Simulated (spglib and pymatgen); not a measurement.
An unreduced description of a crystal follows.

```yaml
crystal:
  lattice:
    - [-4.04668, 9.37525, -6.05398]
    - [-1.80049, 10.58532, -2.39621]
    - [0.35256, 10.07502, -6.26827]
  atoms:
    - { symbol: In, position: [0.34012, 0.57843, 0.98633] }
    - { symbol: Sn, position: [0.67345, 0.58044, 0.31966] }
    - { symbol: Sn, position: [0.00679, 0.57643, 0.65300] }
    - { symbol: Te, position: [0.67345, 0.07753, 0.31966] }
    - { symbol: Te, position: [0.34012, 0.07843, 0.98633] }
    - { symbol: Te, position: [0.00679, 0.07934, 0.65300] }
```

Q: What is the symmetry of this crystal? Give space group, standard cell and sites.

A: Trigonal, point group -3m, Pearson symbol hP6; the primitive cell holds 6 atoms. Sites, in one of the equivalent choices of origin:

Space group P-3m1 (No. 164); a = b = 4.460 Å, c = 11.001 Å, α = β = 90.00°, γ = 120.00°

```json
[
 {"atom": "In", "site": "1a", "symmetry": "-3m.", "x": "0.0000", "y": "0.0000", "z": "0.0000"},
 {"atom": "Sn", "site": "2d", "symmetry": "3m.", "x": "0.6667", "y": "0.3333", "z": "0.3313"},
 {"atom": "Te", "site": "2d", "symmetry": "3m.", "x": "0.3333", "y": "0.6667", "z": "0.1658"},
 {"atom": "Te", "site": "1b", "symmetry": "-3m.", "x": "0.0000", "y": "0.0000", "z": "0.5000"}
]
```

Coordinates from mp-1223682 of the Materials Project (computed, not measured). By spglib and pymatgen, symprec 0.01 Å.
